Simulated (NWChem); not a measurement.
Isomers of C2H7FSi, each optimised at PBE0/def2-SVP with NWChem, gas phase unless a solvent is named. Flexible species stand in one conformer each, which need not be the lowest.  Relative energies count from the lowest isomer at each level and are electronic, without zero-point energy, on those geometries.

A: C[SiH](C)F
B: C[C@@H](F)[SiH3]
C: F[SiH2]CC
D: C([SiH2]C)F

| quantity | A | B | C | D |
|---|---|---|---|---|
| relative energy, B3LYP/def2-TZVP (kcal/mol) | 0.0 | 67.5 | ___ | 60.2 |
| orbital gap (eV), PBE0/def2-SVP | 10.41 | 9.24 | ___ | 9.69 |
| highest harmonic frequency (cm⁻¹), PBE0/def2-SVP | 3170 | 3161 | ___ | 3174 |

### Question
Fill in the missing entries.

### Answer

- relative energy, B3LYP/def2-TZVP (kcal/mol), C: 14.7
- orbital gap (eV), PBE0/def2-SVP, C: 9.54
- highest harmonic frequency (cm⁻¹), PBE0/def2-SVP, C: 3151
